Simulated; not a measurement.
Breaking a bond: SiH (cation, charge +1), singlet.

Methods: CASSCF(4,5)/cc-pVTZ; RCCSD = CCSD on RHF/cc-pVTZ, frozen core.

The active space was taken from AVAS on the full valence shells. The lowest solution found at each distance is kept, so the active orbitals can change their character along the curve. Natural occupation numbers of the active orbitals and the T1 diagnostic of RCCSD:

```
R / Å               occupations     T1
-----  ------------------------  -----
1.23   1.99 1.87 0.06 0.06 0.01  0.010
1.31   1.99 1.88 0.06 0.06 0.01  0.011
1.38   1.99 1.88 0.06 0.06 0.02  0.011
1.42   1.98 1.88 0.06 0.06 0.02  0.011
1.45   1.98 1.88 0.06 0.06 0.02  0.011
1.52   1.98 1.88 0.06 0.06 0.02  0.011
1.57   1.98 1.88 0.06 0.06 0.03  0.012
1.63   1.97 1.88 0.06 0.06 0.03  0.012
1.64   1.97 1.88 0.06 0.06 0.03  0.012
1.77   1.96 1.88 0.06 0.06 0.04  0.014
1.84   1.96 1.88 0.05 0.05 0.05  0.015
2.06   1.94 1.87 0.09 0.05 0.05  0.019
2.29   1.93 1.82 0.15 0.05 0.05  0.025
2.51   1.92 1.74 0.24 0.05 0.05  0.032
2.74   1.92 1.64 0.35 0.04 0.04      —
3.00   1.92 1.50 0.49 0.04 0.04      —
3.33   1.92 1.35 0.64 0.04 0.04      —
```

Dashes: no converged value, or the column stops at the first point that the program doubted or that broke a chosen test of continuity, which isn't proof of a fault.

The T1 diagnostic of CCSD on the restricted reference of RCCSD exceeds 0.045 at 3.00 to 6.00 Å.
